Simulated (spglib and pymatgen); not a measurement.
Space group C2/m (No. 12); a = 18.054 Å, b = 4.435 Å, c = 11.895 Å, α = 90.00°, β = 108.36°, γ = 90.00°

| atom | site | symmetry | x | y | z |
|---|---|---|---|---|---|
| K | 4i | m | 0.1861 | 0.0000 | 0.3425 |
| K | 4i | m | 0.3359 | 0.0000 | 0.1611 |
| Ag | 4i | m | 0.4120 | 0.0000 | 0.4833 |
| Ag | 4i | m | 0.0095 | 0.0000 | 0.8779 |
| Ag | 4i | m | 0.0186 | 0.0000 | 0.6291 |
| Ag | 4i | m | 0.0840 | 0.5000 | 0.0802 |
| Se | 4i | m | 0.1463 | 0.0000 | 0.0411 |
| Se | 4i | m | 0.1624 | 0.0000 | 0.6164 |
| Se | 4i | m | 0.0339 | 0.5000 | 0.2769 |

Q: How many optical modes are there at Γ, of which symmetry, and which show in IR and Raman spectra?

A: Point group 2/m, 18 atoms in the primitive cell, 54 modes. Γ = 18Ag + 9Bg + 9Au + 18Bu. Acoustic: Au + 2Bu. IR active: 8Au + 16Bu. Raman active: 18Ag + 9Bg. Silent: none. (Labels as in phonopy's character tables, standard setting.)

The structure is the DFT-relaxed one (GGA, GGA+U or r2SCAN) of Materials Project entry mp-573891. Worked out with spglib and pymatgen to 0.01 Å.
